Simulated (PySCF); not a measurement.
Gas-phase reaction: 4 (CH3)2Si + C4H10 (n-butane) + 3 H2 ⇌ 4 (CH3)3SiH

Method: PySCF energies plus ideal-gas RRHO corrections (1 bar). † marks an energy on the PBE0/def2-TZVP geometry and frequencies; other levels use their own. MP2 and CCSD(T) freeze the core. 6-31G* has spherical d functions here. All species are closed-shell singlets. B3LYP is the form with VWN-RPA correlation. (CH3)2Si: computed as isolated molecules; such fragments, hydroxides, amides, oligomers or adducts are transient or little studied in the gas. MP2 isn't extrapolated to the basis-set limit. CCSD(T) isn't extrapolated to the basis-set limit.

```
level              ΔH°(298 K), kJ
-----------------  --------------
B3LYP/6-31G*                  ___
B3LYP/def2-TZVP†            -1011
BLYP/def2-TZVP†               ___
CCSD(T)/def2-SVP†             ___
HF/def2-TZVP†               -1063
M06-2X/def2-TZVP†           -1029
MP2/def2-SVP†               -1066
MP2/def2-TZVPP†             -1104
PBE/def2-SVP                  ___
PBE/def2-TZVP†              -1022
PBE0/def2-TZVP              -1083
```

Q: Some entries are withheld; supply them.

A: 
- B3LYP/6-31G*, ΔH°(298 K), kJ: -983
- BLYP/def2-TZVP†, ΔH°(298 K), kJ: -942
- CCSD(T)/def2-SVP†, ΔH°(298 K), kJ: -998
- PBE/def2-SVP, ΔH°(298 K), kJ: -1024
